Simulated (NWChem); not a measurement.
```json
[
 {"": "A", "SMILES": "C=C=C([SiH3])Cl", "formula": "C3H5ClSi", "geometry optimised at": "PBE0/def2-SVP"},
 {"": "B", "SMILES": "C[SiH2]CF", "formula": "C2H7FSi", "geometry optimised at": "PBE0/def2-SVP"},
 {"": "C", "SMILES": "O=C1OC[SiH2]1", "formula": "C2H4O2Si", "geometry optimised at": "PBE0/def2-SVP"},
 {"": "D", "SMILES": "C1=CO[SiH2]O1", "formula": "C2H4O2Si", "geometry optimised at": "PBE0/def2-SVP"}
]
```

Task: Rank by dipole moment, lowest first, as NWChem gives it at r2SCAN/def2-TZVP. Flexible species stand in one conformer each, which need not be the lowest.

Result: D (0.07 D), B (1.33 D), A (1.74 D), C (4.10 D)
